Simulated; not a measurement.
AlClF, SMILES `[F][Al-][Cl]` (excited triplet) (charge -1, multiplicity 3). This triplet is an excited state, 1.95 eV above the relaxed singlet at the level frozen-core CCSD(T)/aug-cc-pVTZ // PBE0-D3(BJ)/def2-TZVPD.

Computed with PBE0/aug-cc-pVTZ // PBE0-D3(BJ)/def2-TZVPD.

Input for the program:
```yaml
crystal:
  periodic: [false, false, false]
  atoms:
    - { symbol: F, position_ang: [-1.512901, -0.406509, 0.000006] }
    - { symbol: Al, position_ang: [-0.226144, 0.709149, 0.0] }
    - { symbol: Cl, position_ang: [1.739045, -0.30264, -0.000005] }
basis:
  gaussian: { orbitals: aug-cc-pVTZ }
hamiltonian:
  xc: pbe0
total_charge: -1
magnetization:
  spin_polarized: true
  initial_magnetization: 2
```

Output:

```
Functional definition: PBE0
942 factors; their error is unknown
mean field evaluation 1: about -21830.1885 eV, gradient 1.5e1 eV
mean field evaluation 2: about -21830.0949 eV, gradient 2.3e1 eV
mean field evaluation 4: about -21831.6560 eV, gradient 1.3e0 eV
mean field evaluation 8: about -21831.6721 eV, gradient 5.5e-2 eV
mean field evaluation 16: about -21831.7083 eV, gradient 1.4e-4 eV
mean field evaluation 32: about -21830.7683 eV, gradient 2.5e-3 eV
mean field evaluation 64: about -21831.1304 eV, gradient 3.6e0 eV
mean field -21831.70829465 eV, -802.3004817649 hartree, gradient 4.9e-5 eV, S^2 2.001249; 9 other end points of the search recorded, 0 dependent functions left out
reference -21831.70833788 eV, -802.3004833536 hartree; 21, 19 occupied and 125, 127 virtual orbitals, 942 factors
Total energy: -21831.70833788 eV, -802.3004833536 hartree
```
